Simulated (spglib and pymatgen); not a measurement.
## CeZnPd in Pnma

```cif
data_Ce4Pd4Zn4
_chemical_formula_sum 'Ce4 Zn4 Pd4'
_space_group_name_H-M_alt 'Pnma'
_space_group_IT_number 62
_space_group_name_Hall '-P 2ac 2n'
_cell_length_a 7.04472
_cell_length_b 4.41961
_cell_length_c 8.02584
_cell_angle_alpha 90.000
_cell_angle_beta 90.000
_cell_angle_gamma 90.000
loop_
_atom_site_label
_atom_site_type_symbol
_atom_site_symmetry_multiplicity
_atom_site_Wyckoff_symbol
_atom_site_fract_x
_atom_site_fract_y
_atom_site_fract_z
_atom_site_occupancy
Ce1 Ce 4 c 0.03345 0.25000 0.30480 1
Zn1 Zn 4 c 0.15201 0.25000 0.93096 1
Pd1 Pd 4 c 0.23212 0.75000 0.10713 1
```

Problem. What layers does a cut along (010) meet, and what is the surface unit cell?

Solution. Surface mesh 7.045 Å × 8.026 Å, angle 90.0°, area 56.54 Å². The stacking repeats (up to a lateral shift) every 4.420 Å. Layers (atoms within 0.1 Å grouped), per mesh:

| layer | height (Å) | atoms | gap to next (Å) |
|---|---|---|---|
| 1 | 0.00 | Ce2 Pd2 Zn2 | 2.21 |
| 2 | 2.21 | Ce2 Pd2 Zn2 | 2.21 |

The structure is the DFT-relaxed one (GGA, GGA+U or r2SCAN) of Materials Project entry mp-13381. Analysis: spglib and pymatgen, 0.01 Å.
